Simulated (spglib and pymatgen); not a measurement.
**Y5Ge3: a form to analyse**

Space group P6₃/mcm (No. 193); a = b = 8.4932 Å, c = 6.4454 Å, α = β = 90.00°, γ = 120.00°

| atom | site | symmetry | x | y | z |
|---|---|---|---|---|---|
| Y | 6g | m2m | 0.2430 | 0.2430 | 0.7500 |
| Y | 4d | 3.2 | 0.3333 | 0.6667 | 0.0000 |
| Ge | 6g | m2m | 0.3934 | 0.3934 | 0.2500 |

List the strongest reflections for Cu Kα radiation (λ = 1.54184 Å).

Simulated powder pattern, Cu Kα, λ = 1.54184 Å (kinematic, ideal powder, no thermal factors, no anomalous dispersion; the 30 strongest lines at most, above 1 %, up to 2θ = 90°):

| 2θ (°) | d (Å) | I/Imax (%) | hkl |
|---|---|---|---|
| 12.03 | 7.355 | 5.1 | (1 0 -1 0) |
| 27.68 | 3.223 | 20 | (0002) |
| 30.28 | 2.952 | 20 | (1 0 -1 2) |
| 32.20 | 2.780 | 31 | (2 1 -3 0) |
| 34.95 | 2.567 | 84 | (1 1 -2 2) |
| 35.16 | 2.553 | 100 | (2 1 -3 1) |
| 36.65 | 2.452 | 42 | (3 0 -3 0) |
| 37.09 | 2.424 | 6.6 | (2 0 -2 2) |
| 44.95 | 2.017 | 6.6 | (2 2 -4 1) |
| 46.70 | 1.945 | 9.7 | (3 1 -4 1) |
| 51.54 | 1.773 | 19 | (2 2 -4 2) |
| 53.94 | 1.700 | 29 | (2 1 -3 3) |
| 56.36 | 1.632 | 10 | (3 2 -5 1) |
| 57.17 | 1.611 | 12 | (0004) |
| 57.41 | 1.605 | 8.6 | (4 1 -5 0) |
| 57.72 | 1.597 | 13 | (4 0 -4 2) |
| 62.09 | 1.495 | 4.0 | (3 2 -5 2) |
| 67.14 | 1.394 | 7.2 | (2 1 -3 4) |
| 67.37 | 1.390 | 7.0 | (4 2 -6 0) |
| 67.78 | 1.383 | 7.1 | (3 3 -6 1) |
| 69.85 | 1.347 | 12 | (3 0 -3 4) |
| 70.35 | 1.338 | 16 | (5 0 -5 2) |
| 71.03 | 1.327 | 5.1 | (3 2 -5 3) |
| 73.00 | 1.296 | 5.5 | (3 3 -6 2) |
| 73.12 | 1.294 | 4.7 | (5 1 -6 1) |
| 81.41 | 1.182 | 4.3 | (3 3 -6 3) |
| 82.48 | 1.169 | 8.4 | (2 1 -3 5) |
| 84.57 | 1.146 | 4.1 | (6 0 -6 2) |
| 85.36 | 1.137 | 5.8 | (4 1 -5 4) |
| 86.83 | 1.122 | 4.4 | (6 1 -7 0) |

The structure is the DFT-relaxed one (GGA, GGA+U or r2SCAN) of Materials Project entry mp-17751. Worked out with spglib and pymatgen to 0.01 Å.
